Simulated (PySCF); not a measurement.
Gas-phase reaction: 4 SnCl3 + SnF4 ⇌ 3 SnCl4 + 2 SnF2

Method: PySCF energies (xtb for GFN2) plus ideal-gas RRHO corrections (1 bar). † marks an energy on the PBE0/def2-TZVP geometry and frequencies; other levels use their own. Open shells (unrestricted): SnCl3 (multiplicity 2); the rest are closed-shell singlets. GFN2 has no spin-polarisation term. B3LYP is the form with VWN-RPA correlation. Sn: scalar-relativistic def2 core potential, no spin-orbit coupling. SnCl3: computed as isolated molecules; such fragments, hydroxides, amides, oligomers or adducts are transient or little studied in the gas.

```tsv
level	ΔH°(298 K), kJ
B3LYP/def2-TZVP†	-351
BLYP/def2-TZVP†	-330
GFN2-xTB	…
PBE/def2-SVP	-316
PBE/def2-TZVP†	-335
PBE0/def2-QZVP†	-349
PBE0/def2-SVP†	-342
PBE0/def2-TZVP	…
r2SCAN/def2-TZVP†	…
ωB97M-V/def2-TZVP†	…
```

Problem. What belongs in the gaps?

Solution. 
- GFN2-xTB, ΔH°(298 K), kJ: -335
- PBE0/def2-TZVP, ΔH°(298 K), kJ: -349
- r2SCAN/def2-TZVP†, ΔH°(298 K), kJ: -329
- ωB97M-V/def2-TZVP†, ΔH°(298 K), kJ: -393
